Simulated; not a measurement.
# Mg on Ag(111): change of the work function

Aim: the work function of Ag(111) at several coverages of Mg (fcc site), and the dipole that each adsorbate carries.

Program: an electronic-structure code. Level of theory: plane-wave DFT, PBE, built-in PAW. Results are calculated unless marked as measured.

## 1. Set-up

The cell holds 4 atoms: 4 Ag. Its edges and angles: a = 2.892 Å, b = 2.892 Å, c = 25.084 Å, α = 90.0°, β = 90.0°, γ = 60.0°. Vacuum lies along c.

## 2. The clean slab

The bare slab comes first, as the zero from which every change is counted. The two lowest layers are held at bulk places and the upper ones relax. The dipole correction removes the false field that a one-sided slab makes across the periodic vacuum, so each face gets a flat vacuum level of its own.

input.yaml reads:

```yaml
crystal:
  lattice:
    - [2.8920667351, 0.0, 0.0]
    - [1.4460333675, 2.504603262, 0.0]
    - [0.0, 0.0, 25.084087803]
  atoms:
    - { symbol: Ag, position: [0.0, 0.0, 0.3587931947] }
    - { symbol: Ag, position: [0.3333333333, 0.3333333333, 0.4529310649] }
    - { symbol: Ag, position: [0.6666666667, 0.6666666667, 0.5470689351] }
    - { symbol: Ag, position: [0.0, 0.0, 0.6412068053] }
kpoints:
  mp_grid: { grid: [12, 12, 1] }
hamiltonian:
  xc: pbe
scf:
  occupations: { method: fermi_dirac, width: 0.1 }
  convergence: { dr2_threshold: 1.0e-08 }
efield:
  axis: 3
  dipole_correction: true
  ramp_position: 0.97
  ramp_width: 0.06
relax:
  f_tol: 0.02
  max_steps: 60
  constraints: [{ sites: [0, 1] }]
output:
  write_potential: true
  write_density: true
  volumetric_format: npy
```

Run with:

```console
$ dft run input.yaml --threads 4 --pin off --max-ram 16384MiB --backend cpu --events-out ev --progress --plain --runs-dir out
```

Numbers of over 12 decimals in the logs are rounded to 6 here.

Log:

```text
Engine: dft, x86_64-unknown-linux-gnu
Pseudopotentials: kind: paw
Pseudopotential: Ag, paw, valence charge 19, recommended cutoff 420 eV (normal), Ag.paw
Functional definition: PBE
  parameter kappa = 0.804
  parameter beta = 0.066725
  exchange = pbe_x(kappa = kappa, mu = beta*pi^2/3)
  correlation = pbe_c(beta = beta)
Crystal: 4 atoms, lattice volume = 181.696 Å³
Basis set: ecut = 420 eV, 3551 PW (Γ), exchange–correlation on 40×40×360 points (8 copies of the dense FFT grid, shifted against one another)
Bands: 46, of which v1, the nominal top of the filled ones, is band 38 counted from 1 (37 counted from 0)
Symmetry: 6 space group operations
k-points: 19 of 144 (time reversal used)
Non-local potential: Ag, projectors of the file, l = 0: 3, l = 1: 2, l = 2: 2, l = 3: 1
PAW form: soft (Blöchl's): semilocal exchange-correlation on the pseudo side does not see the compensation charge
PAW one-centre angular grid: Ag, 590 points (default); XC on 64 Gauss nodes
Initial density: superposition of atomic densities (neutral atoms: chi_scale 0, normalization atom), corrected by the library's trained network
Initial wavefunctions: pseudopotential atomic-orbital guess
Functional: x = pbe(κ = 0.804, μ = 0.219515), c = pbe(β = 0.066725)
SCF iter   1: F=—  HF=-30361.536039 eV  |F-HF|=—  |Δ(HF+E_count)|=         —  Δρ=1.43e-3  dr2=2.13e-2  ethr=1.77e-3  p=0.000 e·Å  D=2.60e-13 V/Å  ΔV_dip=-0.00 eV  dr2_dipole=1.52e-9  V_vac-E_F(+/−)=4.39/4.39 eV  ⟨swp⟩=7.4  Hψ=3672  notcnv=0  defer=12
efield: sawtooth ramp at fractional position 0.9700 (set: `efield.ramp_position`, or a place that a band, a saddle search or an elastic batch's reference lends), width 0.0600; the density the first Hamiltonian is built on has a dipole p = 0.000 e·Å; the dipole correction subtracts the counter field D = 2.60e-13 V/Å, which shifts the + side's vacuum level by -0.00 eV against the − side's; the planar-averaged density in the ramp window peaks in size at 3.3e-6 e/Å³
preconditioner: auto → LDOS  [metal: Δε(μ)=0.132 eV  Ē_g=9.346 eV  σ=0.100 eV  W_gap=0.32  n_scr=18 (ndim 8)  ℏωp=18.3 eV  f_vac=0.583  D(μ)=0.82/eV (n_scr^D=6)  β→1.0]
SCF iter   2: F=—  HF=-30361.540487 eV  |F-HF|=—  |Δ(HF+E_count)|=   4.45e-3  Δρ=1.71e-3  dr2=1.09e-2  ethr=2.80e-5  p=-0.000 e·Å  D=-9.71e-6 V/Å  ΔV_dip=0.00 eV  dr2_dipole=2.65e-10  V_vac-E_F(+/−)=4.43/4.43 eV  ⟨swp⟩=2.2  Hψ=1740  notcnv=0  defer=25
SCF iter   3: F=—  HF=-30361.538903 eV  |F-HF|=—  |Δ(HF+E_count)|=   1.58e-3  Δρ=5.15e-4  dr2=3.95e-4  ethr=1.43e-5  p=-0.000 e·Å  D=-2.42e-6 V/Å  ΔV_dip=0.00 eV  dr2_dipole=6.35e-10  V_vac-E_F(+/−)=4.45/4.45 eV  ⟨swp⟩=2.0  Hψ=1312  notcnv=0  defer=25
SCF iter   4: F=—  HF=-30361.538836 eV  |F-HF|=—  |Δ(HF+E_count)|=   6.70e-5  Δρ=7.08e-5  dr2=1.22e-5  ethr=5.20e-7  p=-0.000 e·Å  D=-1.66e-6 V/Å  ΔV_dip=0.00 eV  dr2_dipole=2.22e-10  V_vac-E_F(+/−)=4.45/4.45 eV  ⟨swp⟩=3.2  Hψ=1672  notcnv=0  defer=25
SCF iter   5: F=—  HF=-30361.538841 eV  |F-HF|=—  |Δ(HF+E_count)|=   4.57e-6  Δρ=2.65e-5  dr2=1.77e-6  ethr=1.60e-8  p=-0.000 e·Å  D=-6.24e-8 V/Å  ΔV_dip=0.00 eV  dr2_dipole=2.13e-12  V_vac-E_F(+/−)=4.45/4.45 eV  ⟨swp⟩=2.6  Hψ=1527  notcnv=0  defer=25
SCF iter   6: F=—  HF=-30361.538866 eV  |F-HF|=—  |Δ(HF+E_count)|=   2.56e-5  Δρ=9.20e-6  dr2=1.40e-7  ethr=2.33e-9  p=0.000 e·Å  D=9.55e-8 V/Å  ΔV_dip=-0.00 eV  dr2_dipole=5.77e-13  V_vac-E_F(+/−)=4.46/4.46 eV  ⟨swp⟩=2.2  Hψ=1219  notcnv=0  defer=25
SCF iter   7: F=—  HF=-30361.538866 eV  |F-HF|=—  |Δ(HF+E_count)|=   3.58e-8  Δρ=3.14e-6  dr2=2.09e-8  ethr=1.84e-10  p=0.000 e·Å  D=3.04e-8 V/Å  ΔV_dip=-0.00 eV  dr2_dipole=6.05e-13  V_vac-E_F(+/−)=4.46/4.46 eV  ⟨swp⟩=2.4  Hψ=1593  notcnv=0  defer=25
SCF iter   8: F=-30361.538866 eV  HF=-30361.538866 eV  |F-HF|=2.71e-9  |Δ(HF+E_count)|=   5.29e-9  Δρ=6.78e-7  dr2=5.64e-10  ethr=1.32e-11  p=-0.000 e·Å  D=-6.97e-9 V/Å  ΔV_dip=0.00 eV  dr2_dipole=1.63e-14  V_vac-E_F(+/−)=4.46/4.46 eV  ⟨swp⟩=8.7  Hψ=5215  notcnv=0
SCF 1 converged in 8 iterations: F = -30361.538866 eV  dr2 = 5.64e-10
  greatest PAW one-centre occupation: 1.000 electrons in one spin orbital (limit 2), on the Ag atom at site 1 (counted from 0), in its partial waves of l = 0
relax step   1: F+E_penalty+E_count = -30361.53886649 eV  Δ(F+E_penalty+E_count) = +0.000e0 eV  max|allowed force component| = 1.394e-1 eV/Å  Δτ_max = 0.0000 Å  (8 SCF iters, accepted)
Initial density: handed on by an earlier stage of this run
Initial wavefunctions: those handed on with the density
iter 1 solved again at ethr=1.65e-5 eV; its pass at ethr=3.10e-3 eV (dr2=1.25e-2 eV) is discarded
SCF iter   1: F=—  HF=-30361.545711 eV  |F-HF|=—  |Δ(HF+E_count)|=         —  Δρ=2.56e-3  dr2=1.12e-2  ethr=1.65e-5  p=-0.000 e·Å  D=-2.73e-8 V/Å  ΔV_dip=0.00 eV  dr2_dipole=8.08e-5  V_vac-E_F(+/−)=4.45/4.45 eV  ⟨swp⟩=2.0  Hψ=3443  notcnv=0  defer=33
efield: sawtooth ramp at fractional position 0.9700 (set: `efield.ramp_position`, or a place that a band, a saddle search or an elastic batch's reference lends), width 0.0600; the density the first Hamiltonian is built on has a dipole p = -0.000 e·Å; the dipole correction subtracts the counter field D = -2.73e-8 V/Å, which shifts the + side's vacuum level by +0.00 eV against the − side's; the planar-averaged density in the ramp window peaks in size at 6.5e-7 e/Å³
preconditioner: auto → LDOS  [metal: Δε(μ)=0.209 eV  Ē_g=9.267 eV  σ=0.100 eV  W_gap=0.48  n_scr=18 (ndim 8)  ℏωp=18.3 eV  f_vac=0.579  D(μ)=0.92/eV (n_scr^D=6)  β→1.0]
SCF iter   2: F=—  HF=-30361.545729 eV  |F-HF|=—  |Δ(HF+E_count)|=   1.82e-5  Δρ=2.20e-3  dr2=1.62e-2  ethr=1.47e-5  p=0.001 e·Å  D=1.26e-3 V/Å  ΔV_dip=-0.03 eV  dr2_dipole=1.53e-3  V_vac-E_F(+/−)=4.40/4.43 eV  ⟨swp⟩=2.1  Hψ=1485  notcnv=0  defer=33
SCF iter   3: F=—  HF=-30361.542237 eV  |F-HF|=—  |Δ(HF+E_count)|=   3.49e-3  Δρ=4.16e-4  dr2=3.20e-4  ethr=1.47e-5  p=-0.002 e·Å  D=-1.87e-3 V/Å  ΔV_dip=0.05 eV  dr2_dipole=4.02e-5  V_vac-E_F(+/−)=4.49/4.44 eV  ⟨swp⟩=2.0  Hψ=1399  notcnv=0  defer=33
SCF iter   4: F=—  HF=-30361.542206 eV  |F-HF|=—  |Δ(HF+E_count)|=   3.17e-5  Δρ=2.30e-4  dr2=1.11e-4  ethr=4.21e-7  p=-0.001 e·Å  D=-1.01e-3 V/Å  ΔV_dip=0.03 eV  dr2_dipole=2.24e-7  V_vac-E_F(+/−)=4.47/4.44 eV  ⟨swp⟩=2.2  Hψ=1528  notcnv=0  defer=33
SCF iter   5: F=—  HF=-30361.542194 eV  |F-HF|=—  |Δ(HF+E_count)|=   1.19e-5  Δρ=3.25e-5  dr2=3.43e-6  ethr=1.46e-7  p=-0.001 e·Å  D=-1.14e-3 V/Å  ΔV_dip=0.03 eV  dr2_dipole=7.57e-7  V_vac-E_F(+/−)=4.47/4.44 eV  ⟨swp⟩=2.0  Hψ=1327  notcnv=0  defer=33
SCF iter   6: F=—  HF=-30361.542212 eV  |F-HF|=—  |Δ(HF+E_count)|=   1.83e-5  Δρ=1.26e-5  dr2=3.00e-7  ethr=4.51e-9  p=-0.001 e·Å  D=-1.17e-3 V/Å  ΔV_dip=0.03 eV  dr2_dipole=8.74e-9  V_vac-E_F(+/−)=4.47/4.44 eV  ⟨swp⟩=2.0  Hψ=1297  notcnv=0  defer=33
SCF iter   7: F=—  HF=-30361.542212 eV  |F-HF|=—  |Δ(HF+E_count)|=   9.44e-8  Δρ=3.85e-6  dr2=3.51e-8  ethr=3.94e-10  p=-0.001 e·Å  D=-1.17e-3 V/Å  ΔV_dip=0.03 eV  dr2_dipole=2.80e-12  V_vac-E_F(+/−)=4.47/4.44 eV  ⟨swp⟩=2.0  Hψ=1501  notcnv=0  defer=33
SCF iter   8: F=-30361.542212 eV  HF=-30361.542212 eV  |F-HF|=2.99e-9  |Δ(HF+E_count)|=   2.52e-8  Δρ=8.95e-7  dr2=1.21e-9  ethr=1.32e-11  p=-0.001 e·Å  D=-1.16e-3 V/Å  ΔV_dip=0.03 eV  dr2_dipole=2.58e-11  V_vac-E_F(+/−)=4.47/4.44 eV  ⟨swp⟩=9.0  Hψ=5307  notcnv=0
SCF 2 converged in 8 iterations: F = -30361.542212 eV  dr2 = 1.21e-9
relax step   2: F+E_penalty+E_count = -30361.54221217 eV  Δ(F+E_penalty+E_count) = -3.346e-3 eV  max|allowed force component| = 5.879e-2 eV/Å  Δτ_max = 0.1208 Å  (8 SCF iters, accepted)
SCF iter   1: F=—  HF=-30361.543996 eV  |F-HF|=—  |Δ(HF+E_count)|=         —  Δρ=9.71e-4  dr2=1.77e-3  ethr=2.01e-5  p=-0.001 e·Å  D=-1.16e-3 V/Å  ΔV_dip=0.03 eV  dr2_dipole=5.25e-5  V_vac-E_F(+/−)=4.48/4.45 eV  ⟨swp⟩=3.8  Hψ=2048  notcnv=0  defer=33
efield: sawtooth ramp at fractional position 0.9700 (set: `efield.ramp_position`, or a place that a band, a saddle search or an elastic batch's reference lends), width 0.0600; the density the first Hamiltonian is built on has a dipole p = -0.001 e·Å; the dipole correction subtracts the counter field D = -1.16e-3 V/Å, which shifts the + side's vacuum level by +0.03 eV against the − side's; the planar-averaged density in the ramp window peaks in size at 7.8e-7 e/Å³
preconditioner: auto → LDOS  [metal: Δε(μ)=0.206 eV  Ē_g=9.288 eV  σ=0.100 eV  W_gap=0.47  n_scr=18 (ndim 8)  ℏωp=18.3 eV  f_vac=0.581  D(μ)=0.89/eV (n_scr^D=6)  β→1.0]
SCF iter   2: F=—  HF=-30361.544014 eV  |F-HF|=—  |Δ(HF+E_count)|=   1.81e-5  Δρ=9.28e-4  dr2=2.53e-3  ethr=2.33e-6  p=-0.002 e·Å  D=-1.70e-3 V/Å  ΔV_dip=0.04 eV  dr2_dipole=3.84e-5  V_vac-E_F(+/−)=4.50/4.46 eV  ⟨swp⟩=2.7  Hψ=1897  notcnv=0  defer=33
SCF iter   3: F=—  HF=-30361.543440 eV  |F-HF|=—  |Δ(HF+E_count)|=   5.74e-4  Δρ=1.90e-4  dr2=6.10e-5  ethr=2.33e-6  p=-0.001 e·Å  D=-6.14e-4 V/Å  ΔV_dip=0.02 eV  dr2_dipole=4.87e-6  V_vac-E_F(+/−)=4.47/4.45 eV  ⟨swp⟩=2.0  Hψ=1396  notcnv=0  defer=33
SCF iter   4: F=—  HF=-30361.543423 eV  |F-HF|=—  |Δ(HF+E_count)|=   1.78e-5  Δρ=8.92e-5  dr2=1.40e-5  ethr=8.03e-8  p=-0.001 e·Å  D=-8.67e-4 V/Å  ΔV_dip=0.02 eV  dr2_dipole=8.59e-9  V_vac-E_F(+/−)=4.47/4.45 eV  ⟨swp⟩=2.5  Hψ=1546  notcnv=0  defer=33
SCF iter   5: F=—  HF=-30361.543428 eV  |F-HF|=—  |Δ(HF+E_count)|=   5.44e-6  Δρ=1.46e-5  dr2=9.75e-7  ethr=1.84e-8  p=-0.001 e·Å  D=-8.27e-4 V/Å  ΔV_dip=0.02 eV  dr2_dipole=2.55e-7  V_vac-E_F(+/−)=4.47/4.45 eV  ⟨swp⟩=2.0  Hψ=1332  notcnv=0  defer=33
SCF iter   6: F=—  HF=-30361.543462 eV  |F-HF|=—  |Δ(HF+E_count)|=   3.41e-5  Δρ=4.76e-6  dr2=6.34e-8  ethr=1.28e-9  p=-0.001 e·Å  D=-8.00e-4 V/Å  ΔV_dip=0.02 eV  dr2_dipole=9.80e-9  V_vac-E_F(+/−)=4.47/4.45 eV  ⟨swp⟩=2.0  Hψ=1200  notcnv=0  defer=33
SCF iter   7: F=—  HF=-30361.543462 eV  |F-HF|=—  |Δ(HF+E_count)|=   2.80e-8  Δρ=1.89e-6  dr2=1.05e-8  ethr=1.32e-11  p=-0.001 e·Å  D=-7.97e-4 V/Å  ΔV_dip=0.02 eV  dr2_dipole=1.63e-11  V_vac-E_F(+/−)=4.47/4.45 eV  ⟨swp⟩=9.1  Hψ=5612  notcnv=0
SCF iter   8: F=-30361.543462 eV  HF=-30361.543462 eV  |F-HF|=9.75e-10  |Δ(HF+E_count)|=   4.10e-9  Δρ=4.65e-7  dr2=2.72e-10  ethr=1.32e-11  p=-0.001 e·Å  D=-7.96e-4 V/Å  ΔV_dip=0.02 eV  dr2_dipole=9.85e-14  V_vac-E_F(+/−)=4.47/4.45 eV  ⟨swp⟩=8.2  Hψ=5047  notcnv=0
SCF 3 converged in 8 iterations: F = -30361.543462 eV  dr2 = 2.72e-10
relax step   3: F+E_penalty+E_count = -30361.54346218 eV  Δ(F+E_penalty+E_count) = -1.250e-3 eV  max|allowed force component| = 3.526e-3 eV/Å  Δτ_max = 0.0437 Å  (8 SCF iters, accepted)
NSCF: frozen V_eff on 19 k-points
the band table was solved once a step of the walk had ended and its energy, with any forces and stress, was formed, with the checks that follow a solve (4634 applications of the Hamiltonian). They found nothing against the state; the energy, forces and stress were not computed again (output.eigenvalues in the input reference)
SCF converged after 8 iterations
Free energy (F): -30361.543462 eV
Harris-Foulkes:  -30361.543462 eV  (|F-HF|=9.75e-10)
Internal energy: -30361.511446 eV  (E = F + TS)
E sigma→0 (E₀):  -30361.527454 eV
Entropy (-TS):   -0.032016 eV (-8.004 meV/atom)
Fermi energy:    3.774940 eV
Dipole field:    D = -0.000797 V/Å  (p = -0.000800 e·Å, saw-weighted, corrected)
Work function:   Φ+ = 4.4694 eV   Φ− = 4.4494 eV
Levels:          The Fermi level and band energies are counted from a zero that moves with the ramp; work functions are not
--- Per-component energies (eV) ---
  E_band       = -1960.547775
  E_kinetic    = 2109.099075
  E_local      = -128020.276693  (includes V_loc(G=0)·N_el)
  E_nonlocal   = 320.756909
  E_hartree    = 63107.808708
  E_xc         = -738.272181
  E_vxc        = -937.843934  (∫ρ·V_xc dr)
  E_paw        = -15609.056264  (= ΣΔE_a)
  E_vpaw       = -1647.903650  (= ΣTr[D̂ρ^β])
  E_aug_tail   = 0.001306  (compensation charges beyond the density's cutoff)
  E_efield     = 0.000000  (sawtooth field / dipole correction)
  E_vefield    = 0.001582  (∫n·V_field dr)
  E_ewald      = 48468.427694
  E_smearing   = -0.032016  (= −TS)
  E_closure    = -0.000000  (closes the sum)
  Σ components = -30361.543462   (vs F -30361.543462, Δ=0.00e0)
--- Forces (eV/Å), atoms counted from 1 ---
  atom   1  Ag    -0.00000000     0.00000000    -0.13252267
  atom   2  Ag     0.00000000    -0.00000000     0.12981904
  atom   3  Ag    -0.00000000    -0.00000000     0.00352622
  atom   4  Ag    -0.00000000     0.00000000    -0.00082127
  max |Σ_I F_I| component: 1.31e-6 eV/Å
--- Band table (eV; the first three rows and the last of 19) ---
  k-point 0: bands = [... 34 lower, 0.3804, 0.4880, 0.4880, 0.7234, 0.7234, 2.7357, 3.9494, 7.7601, ... 4 higher]
  k-point 1: bands = [... 34 lower, 0.3192, 0.4035, 0.4876, 0.7293, 1.0045, 3.0032, 4.3438, 7.8970, ... 4 higher]
  k-point 2: bands = [... 34 lower, 0.1786, 0.4121, 0.4831, 0.7430, 1.5725, 3.6517, 5.3129, 8.3086, ... 4 higher]
  k-point 18: bands = [... 34 lower, 0.6631, 0.6714, 7.1502, 7.3285, 7.3357, 8.0731, 8.0825, 8.4313, ... 4 higher]
--- Relaxed structure (3 steps of the walk, 3 accepted, 0 SCFs on fresh bases) ---
  F+E_penalty+E_count = -30361.54346218 eV   max|allowed force component| = 3.526e-3 eV/Å
  atoms:
    - { symbol: Ag, position: [0.0, 0.0, 0.3587931947] }
    - { symbol: Ag, position: [0.333333, 0.333333, 0.452931] }
    - { symbol: Ag, position: [0.666667, 0.666667, 0.548158] }
    - { symbol: Ag, position: [2.5445411667508047e-18, -1.1400014543183414e-18, 0.644283] }
```

The job ended after 12 s (4 threads of Intel Xeon Platinum 8259CL at 2.50GHz (Skylake/Cascade Lake), shared host; peak memory 0.61 GiB).

Relaxation path:

| step | energy less that of the first step (eV) | largest force component (eV/Å) |
| --- | --- | --- |
| 1 | 0.0000 | 0.1394 |
| 2 | -0.0033 | 0.0588 |
| 3 | -0.0046 | 0.0035 |

The run keeps the 6 symmetry operations that it works with, so distortions that break them were not tested.

The atoms that moved most (Å):

| atom | dx | dy | dz | length |
| --- | --- | --- | --- | --- |
| Ag4 | 0.000 | 0.000 | 0.077 | 0.077 |
| Ag3 | 0.000 | 0.000 | 0.027 | 0.027 |

The relaxed structure:

```xyz
4
Lattice="2.8921 0.0000 0.0000 1.4460 2.5046 0.0000 0.0000 0.0000 25.0841" Properties=species:S:1:pos:R:3
Ag    0.0000    0.0000    9.0000
Ag    1.4460    0.8349   11.3614
Ag    2.8921    1.6697   13.7500
Ag    0.0000    0.0000   16.1612
```

Numbers from this step:

```yaml
energy_at_zero_smearing: -30361.5275 eV
work_function_upper_face: 4.469 eV
dipole_along_the_normal: -8.00e-4 e·Å
```

Running mean over 2.361 Å of the planar mean; the ramp of the sawtooth is left out. Electron's electrostatic potential energy less the Fermi level against z:

z (Å), electron's electrostatic potential energy less the Fermi level (eV) and a bar from the least value:
```
      3.5       4.45 ##############################
      4.0       4.45 ##############################
      4.5       4.45 ##############################
      5.0       4.44 ##############################
      5.5       4.43 ##############################
      6.0       4.38 ##############################
      6.5       4.19 #############################
      7.0       3.48 ###########################
      7.5       1.20 #####################
      8.0      -2.25 ###########
      8.5      -4.95 ###
      9.0      -5.85 #
      9.5      -6.00 
     10.0      -6.03 
     10.5      -6.04 
     11.0      -6.05 
     11.5      -6.03 
     12.0      -5.92 
     12.5      -5.85 #
     13.0      -5.89 
     13.5      -5.99 
     14.0      -5.97 
     14.5      -5.78 #
     15.0      -5.68 #
     15.5      -5.78 #
     16.0      -5.86 #
     16.5      -5.38 ##
     17.0      -3.28 ########
     17.5       0.15 ##################
     18.0       2.97 ##########################
     18.5       4.08 #############################
     19.0       4.36 ##############################
     19.5       4.44 ##############################
     20.0       4.46 ##############################
     20.5       4.47 ##############################
     21.0       4.47 ##############################
     21.5       4.47 ##############################
     22.0       4.47 ##############################
```

The relaxation took 3 steps and lowered the energy by 0.0046 eV; the largest force on the free atoms ends at 0.0035 eV/Å.

The work function of the upper face is 4.47 eV.

[end of part 1 of 4]

[Logs are printed without paths, hosts, clocks, repeated set-up lines and the standing remarks that a program may print on its own settings, such as how far it seeks lower states.]

[Hosts, paths, dates, database ids (printed as entryN), source tags and the programs' standing remarks are cut or masked in the printed files.]

[Maps of the electrostatic potential energy from the program leave out the sawtooth potential of an applied field or a dipole correction, so their vacuum need not be flat; planar profiles and work functions include it.]
